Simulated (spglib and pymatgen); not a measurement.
**DySiPt$_{2}$ in Pnma**

Space group Pnma (No. 62); a = 7.2944 Å, b = 6.9223 Å, c = 5.5132 Å, α = 90.00°, β = 90.00°, γ = 90.00°

```tsv
atom	site	symmetry	x	y	z
Dy	4c	.m.	0.0264	0.2500	0.3626
Si	4c	.m.	0.1215	0.7500	0.1366
Pt	8d	1	0.1809	0.0509	0.9090
```

Generate every atomic position in the conventional cell.

16 atoms, in fractional coordinates:

```tsv
atom	x	y	z
Dy	0.0264	0.2500	0.3626
Dy	0.4736	0.7500	0.8626
Dy	0.5264	0.2500	0.1374
Dy	0.9736	0.7500	0.6374
Si	0.1215	0.7500	0.1366
Si	0.3785	0.2500	0.6366
Si	0.6215	0.7500	0.3634
Si	0.8785	0.2500	0.8634
Pt	0.1809	0.0509	0.9090
Pt	0.1809	0.4491	0.9090
Pt	0.3191	0.5509	0.4090
Pt	0.3191	0.9491	0.4090
Pt	0.6809	0.0509	0.5910
Pt	0.6809	0.4491	0.5910
Pt	0.8191	0.5509	0.0910
Pt	0.8191	0.9491	0.0910
```

Coordinates from mp-1188085 of the Materials Project (computed, not measured). Worked out with spglib and pymatgen to 0.01 Å.
